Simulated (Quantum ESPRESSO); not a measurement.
Cs3InBr6, space group Fm-3m (No. 225):

```
Cs3InBr6
1.0
    0.00000     6.04357     6.04357
    6.04357     0.00000     6.04357
    6.04357     6.04357     0.00000
Cs In Br
3 1 6
Direct
  0.75000   0.75000   0.75000
  0.25000   0.25000   0.25000
  0.50000   0.50000   0.50000
  0.00000   0.00000   0.00000
  0.77807   0.22193   0.22193
  0.22193   0.77807   0.77807
  0.22193   0.77807   0.22193
  0.77807   0.22193   0.77807
  0.22193   0.22193   0.77807
  0.77807   0.77807   0.22193
```
Geometry: a computed entry of the Materials Project; it was not checked against measured cells. It is Cs3InBr6 in Fm-3m; whether this form has been observed was not checked. Stability against distortions was not tested. Forces on the atoms reach 0.12 eV/Å at this level.

```json
[
 {"site": "Cs1", "Wyckoff letter": "c", "site symmetry": "-43m"},
 {"site": "Cs2", "Wyckoff letter": "b", "site symmetry": "m-3m"},
 {"site": "In", "Wyckoff letter": "a", "site symmetry": "m-3m"},
 {"site": "Br", "Wyckoff letter": "e", "site symmetry": "4mm"}
]
```

Cores are frozen. Against all-electron runs on small test molecules, this scheme's |Vzz| missed by −5 % on Br.

Where does symmetry force the field gradient to vanish or to be axial, and what does the PAW reconstruction of the field gradient on a scalar-relativistic PBE ground state (a modified build of Quantum ESPRESSO, JTH datasets) give?


```
site                                by symmetry  Vzz (a.u.)   η_Q
----  -----------------------------------------  ----------  ----
Cs1                       vanishes (cubic site)           0     –
Cs2                       vanishes (cubic site)           0     –
In                        vanishes (cubic site)           0     –
Br    axial, η = 0 (an axis of order 3 or more)       2.416  0.00
```
